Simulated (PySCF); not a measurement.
Br3Si, SMILES Br[Si](Br)Br, multiplicity 2.

The structure is a stationary point at PBE0-D3(BJ)/def2-SVP. The isomer is the one that the SMILES or the coordinates give; other isomers of the formula were not compared.

These are TDA-CAM-B3LYP/def2-SVPD (PySCF) values and carry that method's errors.

Vertical excitations; the highest root listed may be one member of a degenerate set. Isolated molecule, no solvent.

| state | energy (eV) | λ (nm) | f | main pairs |
|---|---|---|---|---|
| root 1 | 3.54 | 350 | 0.000 | β HOMO→LUMO 98 % |
| root 2 | 3.86 | 321 | 0.002 | β HOMO−1→LUMO (degenerate set) |
| root 3 | 3.86 | 321 | 0.002 | β HOMO−2→LUMO (degenerate set) |
| root 4 | 4.34 | 286 | 0.015 | β HOMO−3→LUMO (degenerate set) |
| root 5 | 4.34 | 286 | 0.015 | β HOMO−4→LUMO (degenerate set) |
| root 6 | 4.37 | 284 | 0.004 | α HOMO→LUMO 91 %, β HOMO−5→LUMO 5 % |
| root 7 | 5.04 | 246 | 0.028 | α HOMO→LUMO 5 %, β HOMO−5→LUMO 88 % |
| root 8 | 5.11 | 243 | 0.074 | α HOMO→LUMO+1 (degenerate set) |
| root 9 | 5.11 | 243 | 0.074 | α HOMO→LUMO+2 (degenerate set) |
| root 10 | 6.05 | 205 | 0.016 | β HOMO−7→LUMO 88 % |
Unrestricted roots are not spin-pure.
